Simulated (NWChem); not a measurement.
Molecule: C2H2O3S; SMILES C#CS(=O)(=O)O

```xyz
8

C      0.0079    -2.5236    -0.0156
C     -0.0130    -1.3138    -0.0106
S     -0.1214     0.4033    -0.0498
O      0.0827     0.8305    -1.4155
O     -1.2564     0.7985     0.7370
O      1.1878     0.8092     0.7953
H      0.0279    -3.5999    -0.0167
H      1.9164     0.9457     0.1688
```
Atoms are numbered in this order, from 1.

Results from NWChem. Pople sets run with spherical d functions. The geometry was optimised at PBE0/def2-SVP. Atomic charges in e: unrestrained fits to the electrostatic potential beside Mulliken populations; buried atoms are poorly determined by the fit.

For level B3LYP/def2-SVP:

```yaml
Mulliken C1: -0.42
Mulliken C2: 0.36
ESP S3: 1.36
Mulliken S3: 0.96
Mulliken O4: -0.42
Mulliken O5: -0.40
```

Task: What are these values for level Hartree-Fock/6-31G*?

Result: The Mulliken C1 is -0.20. The Mulliken C2 is -0.31. The ESP S3 is 1.46 and the Mulliken S3 comes out as 1.78. The Mulliken O4 is -0.67. The Mulliken O5 is -0.63.
